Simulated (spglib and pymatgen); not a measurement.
## YbMnGe in Pnma

Space group Pnma (No. 62); a = 7.1954 Å, b = 4.2366 Å, c = 7.6183 Å, α = β = γ = 90.00°

```
atom  site  symmetry       x       y       z
----  ----  --------  ------  ------  ------
Yb      4c       .m.  0.0104  0.2500  0.6835
Mn      4c       .m.  0.1296  0.2500  0.0571
Ge      4c       .m.  0.2868  0.2500  0.3881
```

All Mn atoms are moved by 0.15 Å along [110], the rest is kept.

### Question
Which space group has the crystal after this change?

### Answer
Monoclinic, point group m (order 2, from 8), Pearson symbol mP12. (No energy is implied.) Sites in one of the equivalent settings:

Space group Pc (No. 7); a = 4.2366 Å, b = 7.6183 Å, c = 7.1954 Å, α = β = γ = 90.00°

| atom | site | symmetry | x | y | z |
|---|---|---|---|---|---|
| Yb | 2a | 1 | 0.2500 | 0.0665 | 0.0104 |
| Yb | 2a | 1 | 0.7500 | 0.5665 | 0.4896 |
| Mn | 2a | 1 | 0.2320 | 0.6929 | 0.1116 |
| Mn | 2a | 1 | 0.7320 | 0.1929 | 0.3525 |
| Ge | 2a | 1 | 0.2500 | 0.3619 | 0.2868 |
| Ge | 2a | 1 | 0.7500 | 0.1381 | 0.7132 |

Structure: Materials Project mp-19878, relaxed with DFT. Worked out with spglib and pymatgen to 0.01 Å.
